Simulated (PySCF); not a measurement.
AlF, SMILES [F][Al] (connectivity only; charge and spin as stated), neutral, multiplicity 1. Atoms are numbered in the order given.

```xyz
2

Al     0.0000     0.0000    -0.6813
F      0.0000     0.0000     0.9840
```
Charge 0, spin multiplicity 1.

Geometry optimised at PBE0-D3(BJ)/def2-TZVPD.

The numbers are results of HF/def2-TZVPD in PySCF, not measurements.

ESP charges are fitted to the potential on shells at 1.4 to 2.0 van der Waals radii. Atomic charges (e):

| atom | ESP fit | meta-Löwdin | IAO |
|---|---|---|---|
| Al1 | ___ | 0.62 | 0.65 |
| F2 | ___ | -0.62 | -0.65 |

**Question.** Complete the blanks. (The exact figures need the calculation; the answer reports its results.)

**Answer.** 
- Al1, ESP fit: 0.23
- F2, ESP fit: -0.23
